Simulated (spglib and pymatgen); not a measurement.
Space group P-3m1 (No. 164); a = 6.8013 Å, b = 6.8013 Å, c = 12.7679 Å, α = 90.00°, β = 90.00°, γ = 120.00°

```tsv
atom	site	symmetry	x	y	z
Nb	6i	.m.	0.5289	0.0578	0.2458
Cl	2d	3m.	0.6667	0.3333	0.1008
Cl	2d	3m.	0.3333	0.6667	0.3515
Cl	6i	.m.	0.1650	0.3301	0.1397
Cl	6i	.m.	0.3369	0.1685	0.3752
```

All Cl atoms are moved by 0.15 Å along [110], the rest is kept.

Question: Which space group has the crystal after this change?

Answer: Monoclinic, point group 2 (order 2, from 12), Pearson symbol mS44. Sites in one of the equivalent settings:

Space group C2 (No. 5); a = 11.780 Å, b = 6.801 Å, c = 12.768 Å, α = β = γ = 90.00°

```json
[
 {"atom": "Nb", "site": "4c", "symmetry": "1", "x": "0.2355", "y": "0.2934", "z": "0.2458"},
 {"atom": "Nb", "site": "4c", "symmetry": "1", "x": "0.2356", "y": "0.7066", "z": "0.2458"},
 {"atom": "Nb", "site": "4c", "symmetry": "1", "x": "0.0289", "y": "0.5000", "z": "0.2458"},
 {"atom": "Cl", "site": "4c", "symmetry": "1", "x": "0.1667", "y": "0.5221", "z": "0.1008"},
 {"atom": "Cl", "site": "4c", "symmetry": "1", "x": "0.3333", "y": "0.0221", "z": "0.3515"},
 {"atom": "Cl", "site": "4c", "symmetry": "1", "x": "0.4175", "y": "0.2745", "z": "0.1397"},
 {"atom": "Cl", "site": "4c", "symmetry": "1", "x": "0.0825", "y": "0.2696", "z": "0.8603"},
 {"atom": "Cl", "site": "4c", "symmetry": "1", "x": "0.1650", "y": "0.0221", "z": "0.1397"},
 {"atom": "Cl", "site": "4c", "symmetry": "1", "x": "0.0842", "y": "0.2747", "z": "0.3752"},
 {"atom": "Cl", "site": "4c", "symmetry": "1", "x": "0.0842", "y": "0.7694", "z": "0.3752"},
 {"atom": "Cl", "site": "4c", "symmetry": "1", "x": "0.1685", "y": "0.0221", "z": "0.6248"}
]
```

Structure: Materials Project mp-29950, relaxed with DFT. Worked out with spglib and pymatgen to 0.01 Å.
